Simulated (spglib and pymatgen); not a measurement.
HoNiGe structure problem

```
CELL_PARAMETERS angstrom
      6.85939     0.00000     0.00000
      0.00000     4.19042     0.00000
      0.00000     0.00000     7.21123
ATOMIC_POSITIONS crystal
  Ho 0.00806 0.75000 0.70768
  Ho 0.99194 0.25000 0.29232
  Ho 0.49194 0.25000 0.20768
  Ho 0.50806 0.75000 0.79232
  Ni 0.80900 0.75000 0.08116
  Ni 0.19100 0.25000 0.91884
  Ni 0.69100 0.25000 0.58116
  Ni 0.30900 0.75000 0.41884
  Ge 0.69818 0.75000 0.41146
  Ge 0.30182 0.25000 0.58854
  Ge 0.80182 0.25000 0.91146
  Ge 0.19818 0.75000 0.08854
```

### Question
Write the same structure as an XYZ file.

### Answer

```xyz
12
Lattice="6.8594 0.0000 0.0000 0.0000 4.1904 0.0000 0.0000 0.0000 7.2112" Properties=species:S:1:pos:R:3 pbc="T T T"
Ho     0.0553     3.1428     5.1032
Ho     6.8041     1.0476     2.1080
Ho     3.3744     1.0476     1.4976
Ho     3.4850     3.1428     5.7136
Ni     5.5492     3.1428     0.5853
Ni     1.3101     1.0476     6.6260
Ni     4.7398     1.0476     4.1909
Ni     2.1196     3.1428     3.0204
Ge     4.7891     3.1428     2.9671
Ge     2.0703     1.0476     4.2441
Ge     5.5000     1.0476     6.5727
Ge     1.3594     3.1428     0.6385
```

Coordinates from mp-542171 of the Materials Project (computed, not measured). By spglib and pymatgen, symprec 0.01 Å.
